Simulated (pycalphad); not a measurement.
Effect of Fe content in Ti-Fe

All values are pycalphad results on the COST 507 light-alloy database (1999) (1 atm), not direct measurements. The database dates from 1999; later assessments differ in places, in temperatures and in the compounds included. Phase fractions are per mole of atoms. Kinetics are ignored, which matters at the lower temperatures.

**Question.** One of these alloys has its liquidus at 1593 °C, its solidus at 1466 °C, and holds HCP_A3 0.92, FETI 0.08 at 317 °C. Which?
A. Ti-4.23Fe (at.%)
B. Ti-1.41Fe (at.%)
C. Ti-0.7Fe (at.%)
D. Ti-1.06Fe (at.%)
E. Ti-0.35Fe (at.%)
F. Ti-5.64Fe (at.%)

**Answer.** A, Ti-4.23Fe (at.%). The others: Ti-0.35Fe (at.%), liquidus 1662, solidus 1646; Ti-0.7Fe (at.%), liquidus 1656, solidus 1626; Ti-1.06Fe (at.%), liquidus 1650, solidus 1606; Ti-1.41Fe (at.%), liquidus 1644, solidus 1588; Ti-5.64Fe (at.%), liquidus 1566, solidus 1417

Database names, with the compositions (at.%) that they take in these runs: FETI: Ti 50 Fe 50. HCP_A3 is hcp.
